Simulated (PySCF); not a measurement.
Gas-phase reaction: 2 HBNH → 2 BH + N2H2

Energies from PySCF (xtb for GFN2), thermal terms from the rigid-rotor harmonic-oscillator model, ideal gas at 1 bar. † marks an energy on the PBE0/def2-TZVP geometry and frequencies; other levels use their own. CCSD(T) freezes the core. All species are closed-shell singlets. HBNH: computed as isolated molecules; such fragments, hydroxides, amides, oligomers or adducts are transient or little studied in the gas. CCSD(T) isn't extrapolated to the basis-set limit.

BLYP/def2-TZVP† gives ΔH°(298 K) = 1013 kJ.

Task: What do GFN2-xTB, CCSD(T)/def2-SVP†, ωB97X-V/def2-TZVP† give?

Result: GFN2-xTB: 1186 kJ; CCSD(T)/def2-SVP†: 972 kJ; ωB97X-V/def2-TZVP†: 995 kJ. For scale, ΔH°(298 K) is 1013 kJ at this level, 1004 kJ at ωB97M-V/def2-TZVP†, and runs from 901 to 1186 kJ over the 20 levels computed.
